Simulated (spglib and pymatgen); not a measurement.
```cif
data_Ge16Ni8
_chemical_formula_sum 'Ni8 Ge16'
_space_group_name_H-M_alt 'Cmce'
_space_group_IT_number 64
_space_group_name_Hall '-C 2ac 2'
_cell_length_a 10.83674
_cell_length_b 5.72606
_cell_length_c 5.74132
_cell_angle_alpha 90.000
_cell_angle_beta 90.000
_cell_angle_gamma 90.000
loop_
_atom_site_label
_atom_site_type_symbol
_atom_site_symmetry_multiplicity
_atom_site_Wyckoff_symbol
_atom_site_fract_x
_atom_site_fract_y
_atom_site_fract_z
_atom_site_occupancy
Ni1 Ni 8 d 0.11534 0.00000 0.00000 1
Ge1 Ge 8 f 0.00000 0.15493 0.34267 1
Ge2 Ge 8 e 0.25000 0.24488 0.25000 1
```

### Question
Describe the stacking of atomic layers parallel to (010) and the surface mesh of an ideal cut.

### Answer
Surface mesh 5.741 Å × 10.837 Å, angle 90.0°, area 62.22 Å². The stacking repeats (up to a lateral shift) every 2.863 Å. Layers (atoms within 0.1 Å grouped), per mesh:

| layer | height (Å) | atoms | gap to next (Å) |
|---|---|---|---|
| 1 | 0.00 | Ge2 | 0.54 |
| 2 | 0.54 | Ge4 | 0.54 |
| 3 | 1.09 | Ge2 | 0.89 |
| 4 | 1.98 | Ni4 | 0.89 |

Coordinates from mp-29900 of the Materials Project (computed, not measured). (spglib and pymatgen; tolerance 0.01 Å.)
